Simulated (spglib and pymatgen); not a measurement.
This cell was written in a non-standard basis with a shifted origin.

```xyz
20
Lattice="-8.9175 -7.9492 6.8632 9.2287 0.5406 -6.8632 -3.3419 6.8680 6.8632" Properties=species:S:1:pos:R:3 pbc="T T T"
Hg    -4.7983    -1.9127     7.1656
Hg    -0.0523     3.1897     4.5212
Hg     1.0541    -3.0454     0.8343
Hg    -3.4285     1.5164     5.0531
O     -2.4820    -0.5175     6.0249
O     -4.4189    -6.9813     3.6626
O     -7.0742     2.9022     9.6672
O     -2.6146     3.6774     5.1677
O     -0.0889    -4.8137     0.5879
O     -1.1526    -3.2984     2.5515
O     -4.7959    -2.4506     4.7676
O     -1.1018     1.4078     4.1842
O      3.4838     0.6618    -0.6694
O     -7.1250    -1.8041     8.0345
O      3.3053     3.8755     0.1878
O     -0.4659    -0.2829     1.6929
Te    -5.1824     2.1812     8.3420
Te    -3.0443    -2.5775     3.8768
Te    -9.3510    -0.7703    11.3034
Te     1.1243     0.3740     0.9153
```

### Question
Determine the space group and list the independent atoms.

### Answer
Triclinic, point group -1, Pearson symbol aP20; the primitive cell holds 20 atoms. Sites, in one of the equivalent choices of origin:

Space group P-1 (No. 2); a = 6.198 Å, b = 7.415 Å, c = 7.522 Å, α = 93.15°, β = 113.76°, γ = 92.41°

```json
[
 {"atom": "Hg", "site": "2i", "symmetry": "1", "x": "0.9537", "y": "0.2798", "z": "0.1539"},
 {"atom": "Hg", "site": "2i", "symmetry": "1", "x": "0.4358", "y": "0.0596", "z": "0.2314"},
 {"atom": "Te", "site": "2i", "symmetry": "1", "x": "0.4761", "y": "0.5220", "z": "0.2432"},
 {"atom": "Te", "site": "2i", "symmetry": "1", "x": "0.0039", "y": "0.8449", "z": "0.3253"},
 {"atom": "O", "site": "2i", "symmetry": "1", "x": "0.7450", "y": "0.5440", "z": "0.0123"},
 {"atom": "O", "site": "2i", "symmetry": "1", "x": "0.2709", "y": "0.4416", "z": "0.3565"},
 {"atom": "O", "site": "2i", "symmetry": "1", "x": "0.6414", "y": "0.3037", "z": "0.2805"},
 {"atom": "O", "site": "2i", "symmetry": "1", "x": "0.2217", "y": "0.8183", "z": "0.1955"},
 {"atom": "O", "site": "2i", "symmetry": "1", "x": "0.2005", "y": "0.0131", "z": "0.8628"},
 {"atom": "O", "site": "2i", "symmetry": "1", "x": "0.2013", "y": "0.0437", "z": "0.4816"}
]
```

Structure: Materials Project mp-28318, relaxed with DFT. (spglib and pymatgen; tolerance 0.01 Å.)
